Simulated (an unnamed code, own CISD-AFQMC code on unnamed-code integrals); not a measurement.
S2, SMILES `S=S` (lower triplet) (charge 0, multiplicity 3). The linear singlet lies higher and needs more than one determinant, so no gap is given.

Z-matrix (Å, degrees):
```
S
S 1 1.9037
```
Charge 0, spin multiplicity 3.

Frozen-core correlation energies in cc-pVDZ at a geometry from B3LYP-D3(BJ)/def2-TZVP, on an HF energy of -795.06055 Ha (<S^2> = 2.03). Wave-function levels are from the unnamed code, the walk from an own CISD-AFQMC code on the unnamed code integrals (time step 0.005/Ha, trial state from CCSD amplitudes, largest double 0.09).

```json
[
 {"level": "MP2", "correlation energy (mHa)": "-238.4"},
 {"level": "CCSD", "correlation energy (mHa)": "-260.4"},
 {"level": "CCSD(T)", "correlation energy (mHa)": "-270.1"},
 {"level": "CCSDTQ", "correlation energy (mHa)": "-271.9"}
]
```

Problem. What correlation energy does phaseless AFQMC give, and where does it lie among these levels?

Solution. -270.0 ± 0.4 mHa (one standard error). AFQMC minus each level: MP2 -31.6 mHa, CCSD -9.6 mHa, CCSD(T) +0.1 mHa, CCSDTQ +1.9 mHa.
